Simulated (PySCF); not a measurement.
Gas-phase reaction: GaBr3 + 3 HBr ⇌ GaH3 + 3 Br2

Computed with PySCF (xtb for GFN2) and rigid-rotor harmonic-oscillator thermochemistry at 1 bar. † marks an energy on the PBE0/def2-TZVP geometry and frequencies; other levels use their own. MP2 and CCSD(T) freeze the core. 6-31G* has spherical d functions here. All species are closed-shell singlets. B3LYP is the form with VWN-RPA correlation. Br, Ga: all electrons, no relativistic terms. GaH3: computed as isolated molecules; such fragments, hydroxides, amides, oligomers or adducts are transient or little studied in the gas. MP2 isn't extrapolated to the basis-set limit. CCSD(T) isn't extrapolated to the basis-set limit.

| level | ΔH°(298 K), kJ |
|---|---|
| B3LYP/6-31G* | 604 |
| B3LYP/def2-TZVP† | 621 |
| CCSD(T)/def2-SVP† | [?] |
| GFN2-xTB | 510 |
| MP2/def2-SVP† | [?] |
| MP2/def2-TZVPP† | 722 |
| r2SCAN/def2-TZVP† | 664 |
| LDA/def2-TZVP† | [?] |
| ωB97M-V/def2-TZVP† | [?] |

Question: Fill in the missing entries.

Answer: 
- CCSD(T)/def2-SVP†, ΔH°(298 K), kJ: 715
- MP2/def2-SVP†, ΔH°(298 K), kJ: 752
- LDA/def2-TZVP†, ΔH°(298 K), kJ: 636
- ωB97M-V/def2-TZVP†, ΔH°(298 K), kJ: 649
